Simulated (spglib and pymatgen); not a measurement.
Space group Fm-3c (No. 226); a = b = c = 10.0456 Å, α = β = γ = 90.00°

```tsv
atom	site	symmetry	x	y	z
Sc	8a	432	0.2500	0.2500	0.2500
Be	96i	m..	0.0000	0.1776	0.1151
Be	8b	m-3.	0.0000	0.0000	0.0000
```

Question: Describe the stacking of atomic layers parallel to (001) and the surface mesh of an ideal cut.

Answer: Surface mesh 7.103 Å × 7.103 Å, angle 90.0°, area 50.46 Å². The stacking repeats (up to a lateral shift) every 5.023 Å. Layers (atoms within 0.1 Å grouped), per mesh:

```csv
layer,height (Å),atoms,gap to next (Å)
1,0.00,Be10,1.16
2,1.16,Be4,0.63
3,1.78,Be4,0.73
4,2.51,Sc2,0.73
5,3.24,Be4,0.63
6,3.87,Be4,1.16
```

Coordinates from mp-972891 of the Materials Project (computed, not measured). Worked out with spglib and pymatgen to 0.01 Å.
